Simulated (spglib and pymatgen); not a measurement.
K₂NaGaAs₂ in Ibam

Space group Ibam (No. 72); a = 6.8013 Å, b = 15.0677 Å, c = 6.6547 Å, α = β = γ = 90.00°

```
atom  site  symmetry       x       y       z
----  ----  --------  ------  ------  ------
K       8j       ..m  0.2449  0.3270  0.0000
Na      4b       222  0.0000  0.5000  0.2500
Ga      4a       222  0.0000  0.0000  0.2500
As      8j       ..m  0.2021  0.0948  0.0000
```

Problem. What layers does a cut along (001) meet, and what is the surface unit cell?

Solution. Surface mesh 6.801 Å × 15.068 Å, angle 90.0°, area 102.48 Å². The stacking repeats (up to a lateral shift) every 3.327 Å. Layers (atoms within 0.1 Å grouped), per mesh:

```
layer  height (Å)    atoms  gap to next (Å)
-----  ----------  -------  ---------------
1            0.00   As4 K4             1.66
2            1.66  Ga2 Na2             1.66
```

Structure: Materials Project mp-9676, relaxed with DFT. Worked out with spglib and pymatgen to 0.01 Å.
